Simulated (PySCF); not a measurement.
Lowest triplet excitation (TDA) (eV) of eight silicon and germanium compounds: TDDFT-PBE beside TDDFT-CAM-B3LYP, computed with PySCF for isolated molecules in the bases named; differences from unrounded values. The eight are the first of their class met in an unordered collection, after screening for sound electronic states; none was chosen by its value. Each molecule has one DFT geometry for both levels.

| molecule | basis | TDDFT-CAM-B3LYP | TDDFT-PBE | difference |
|---|---|---|---|---|
| C3H6O2Si, SMILES [C@@H]1(O[SiH2]C1=O)C | def2-SVPD | 2.67 | 2.51 | -0.16 |
| CH7ClN2Si2, SMILES [SiH2]1CN[Si@]1(N)Cl | def2-SVPD | 5.59 | 4.90 | -0.69 |
| C3H4F2Si, SMILES C(F)(C#C)([SiH3])F | def2-SVPD | 5.10 | 5.01 | -0.08 |
| Se(SeH)(OSiH3) (H4OSe2Si), SMILES [SiH3]O[Se][SeH] | def2-SVPD | 3.17 | 2.92 | -0.25 |
| C2H4FNOSi, SMILES N#C[C@@H](F)[SiH2]O | def2-SVPD | 5.82 | 5.20 | -0.62 |
| C3H7ClOSi, SMILES C(Cl)(=C)[Si@@H](C)O | def2-SVPD | 4.00 | 4.01 | 0.01 |
| Si(Cl)2(F)(SiH3) (Cl₂FH₃Si₂), SMILES F[Si]([SiH3])(Cl)Cl | def2-SVPD | 6.31 | 5.76 | -0.55 |
| ClH7Si3, SMILES [SiH3][SiH2][SiH2]Cl | def2-SVPD | 5.57 | 5.00 | -0.57 |

TDDFT-PBE lies below TDDFT-CAM-B3LYP in 7 and above it in 1 of the eight; the mean signed difference is -0.36 and the largest -0.69 eV.
